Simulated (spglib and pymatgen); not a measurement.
Simulated powder pattern, Cu Kα1, λ = 1.54056 Å (kinematic, ideal powder, no thermal factors, no anomalous dispersion; the 14 strongest lines at most, above 1 %, up to 2θ = 90°):

```csv
2θ (°),I/Imax (%)
17.37,17
27.07,33
33.24,23
34.08,93
35.16,35
35.34,100
37.94,23
40.96,51
41.10,15
41.45,68
41.91,58
55.83,19
60.04,34
67.64,43
```

### Question
To which candidate does the pattern belong?
(A) Tb3Ga8Ir3, Immm (No. 71), a = 4.2290 Å, b = 9.9208 Å, c = 12.3485 Å, α = β = γ = 90.00°
(B) Tb(GeRu)2, I4/mmm (No. 139), a = b = 4.2380 Å, c = 9.8372 Å, α = β = γ = 90.00°
(C) TbGeIr, Pnma (No. 62), a = 6.9026 Å, b = 4.3077 Å, c = 7.5681 Å, α = β = γ = 90.00°
(D) TbB2Ir3, P6/mmm (No. 191), a = b = 5.4389 Å, c = 3.1515 Å, α = β = 90.00°, γ = 120.00°

### Answer
C, TbGeIr, Pnma (No. 62), a = 6.9026 Å, b = 4.3077 Å, c = 7.5681 Å, α = β = γ = 90.00°

Other candidates: TbB2Ir3, DFT-relaxed, Materials Project mp-1025075; Tb3Ga8Ir3, DFT-relaxed, Materials Project mp-1103954; Tb(GeRu)2, DFT-relaxed, Materials Project mp-21079.

Coordinates from mp-22755 of the Materials Project (computed, not measured). Worked out with spglib and pymatgen to 0.01 Å.
